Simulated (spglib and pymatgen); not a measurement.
Space group R-3m, hexagonal axes (No. 166); a = b = 5.2488 Å, c = 24.0514 Å, α = β = 90.00°, γ = 120.00°

```json
[
 {"atom": "Ba", "site": "3a", "symmetry": "-3m", "x": "0.0000", "y": "0.0000", "z": "0.0000"},
 {"atom": "Pb", "site": "6c", "symmetry": "3m", "x": "0.0000", "y": "0.0000", "z": "0.2166"},
 {"atom": "C", "site": "6c", "symmetry": "3m", "x": "0.0000", "y": "0.0000", "z": "0.4298"},
 {"atom": "O", "site": "18h", "symmetry": ".m", "x": "0.1904", "y": "0.3808", "z": "0.0973"},
 {"atom": "F", "site": "6c", "symmetry": "3m", "x": "0.0000", "y": "0.0000", "z": "0.3098"}
]
```

Task: List all atoms of the conventional cell.

Result: 39 atoms, in fractional coordinates:

```json
[
 {"atom": "Ba", "x": "0.0000", "y": "0.0000", "z": "0.0000"},
 {"atom": "Ba", "x": "0.3333", "y": "0.6667", "z": "0.6667"},
 {"atom": "Ba", "x": "0.6667", "y": "0.3333", "z": "0.3333"},
 {"atom": "Pb", "x": "0.0000", "y": "0.0000", "z": "0.2166"},
 {"atom": "Pb", "x": "0.0000", "y": "0.0000", "z": "0.7834"},
 {"atom": "Pb", "x": "0.3333", "y": "0.6667", "z": "0.4501"},
 {"atom": "Pb", "x": "0.3333", "y": "0.6667", "z": "0.8833"},
 {"atom": "Pb", "x": "0.6667", "y": "0.3333", "z": "0.1167"},
 {"atom": "Pb", "x": "0.6667", "y": "0.3333", "z": "0.5499"},
 {"atom": "C", "x": "0.0000", "y": "0.0000", "z": "0.4298"},
 {"atom": "C", "x": "0.0000", "y": "0.0000", "z": "0.5702"},
 {"atom": "C", "x": "0.3333", "y": "0.6667", "z": "0.0965"},
 {"atom": "C", "x": "0.3333", "y": "0.6667", "z": "0.2369"},
 {"atom": "C", "x": "0.6667", "y": "0.3333", "z": "0.7631"},
 {"atom": "C", "x": "0.6667", "y": "0.3333", "z": "0.9035"},
 {"atom": "O", "x": "0.0475", "y": "0.5237", "z": "0.2360"},
 {"atom": "O", "x": "0.1429", "y": "0.2859", "z": "0.5694"},
 {"atom": "O", "x": "0.1429", "y": "0.8571", "z": "0.5694"},
 {"atom": "O", "x": "0.1904", "y": "0.3808", "z": "0.0973"},
 {"atom": "O", "x": "0.1904", "y": "0.8096", "z": "0.0973"},
 {"atom": "O", "x": "0.2859", "y": "0.1429", "z": "0.4306"},
 {"atom": "O", "x": "0.3808", "y": "0.1904", "z": "0.9027"},
 {"atom": "O", "x": "0.4763", "y": "0.5237", "z": "0.2360"},
 {"atom": "O", "x": "0.4763", "y": "0.9525", "z": "0.2360"},
 {"atom": "O", "x": "0.5237", "y": "0.0475", "z": "0.7640"},
 {"atom": "O", "x": "0.5237", "y": "0.4763", "z": "0.7640"},
 {"atom": "O", "x": "0.6192", "y": "0.8096", "z": "0.0973"},
 {"atom": "O", "x": "0.7141", "y": "0.8571", "z": "0.5694"},
 {"atom": "O", "x": "0.8096", "y": "0.1904", "z": "0.9027"},
 {"atom": "O", "x": "0.8096", "y": "0.6192", "z": "0.9027"},
 {"atom": "O", "x": "0.8571", "y": "0.1429", "z": "0.4306"},
 {"atom": "O", "x": "0.8571", "y": "0.7141", "z": "0.4306"},
 {"atom": "O", "x": "0.9525", "y": "0.4763", "z": "0.7640"},
 {"atom": "F", "x": "0.0000", "y": "0.0000", "z": "0.3098"},
 {"atom": "F", "x": "0.0000", "y": "0.0000", "z": "0.6902"},
 {"atom": "F", "x": "0.3333", "y": "0.6667", "z": "0.3569"},
 {"atom": "F", "x": "0.3333", "y": "0.6667", "z": "0.9765"},
 {"atom": "F", "x": "0.6667", "y": "0.3333", "z": "0.0235"},
 {"atom": "F", "x": "0.6667", "y": "0.3333", "z": "0.6431"}
]
```

The structure is the DFT-relaxed one (GGA, GGA+U or r2SCAN) of Materials Project entry mp-560874. Worked out with spglib and pymatgen to 0.01 Å.
